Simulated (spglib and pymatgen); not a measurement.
Simulated powder pattern, Fe Kα, λ = 1.93735 Å (kinematic, ideal powder, no thermal factors, no anomalous dispersion; the 14 strongest lines at most, above 1 %, up to 2θ = 90°):

```tsv
2θ (°)	I/Imax (%)
28.44	18
30.83	29
38.26	13
38.78	16
40.32	11
42.92	40
44.48	100
48.49	14
57.21	19
57.80	18
60.57	15
74.63	17
85.73	13
88.12	12
```

Problem. To which candidate does the pattern belong?
A) LaMnSi, P4/nmm, origin choice 1 (No. 129), a = b = 4.3257 Å, c = 7.1138 Å, α = β = γ = 90.00°
B) CeMnSi2, Cmcm (No. 63), a = 4.0467 Å, b = 17.5059 Å, c = 4.0085 Å, α = β = γ = 90.00°
C) Pr(MnSi)2, I4/mmm (No. 139), a = b = 4.1448 Å, c = 10.6835 Å, α = β = γ = 90.00°
D) Y(MnSi)2, I4/mmm (No. 139), a = b = 3.8803 Å, c = 10.5005 Å, α = β = γ = 90.00°

Solution. B, CeMnSi2, Cmcm (No. 63), a = 4.0467 Å, b = 17.5059 Å, c = 4.0085 Å, α = β = γ = 90.00°

Other candidates: Y(MnSi)2, DFT-relaxed, Materials Project mp-3854; Pr(MnSi)2, DFT-relaxed, Materials Project mp-5423; LaMnSi, DFT-relaxed, Materials Project mp-19737.

Structure: Materials Project mp-5901, relaxed with DFT. By spglib and pymatgen, symprec 0.01 Å.
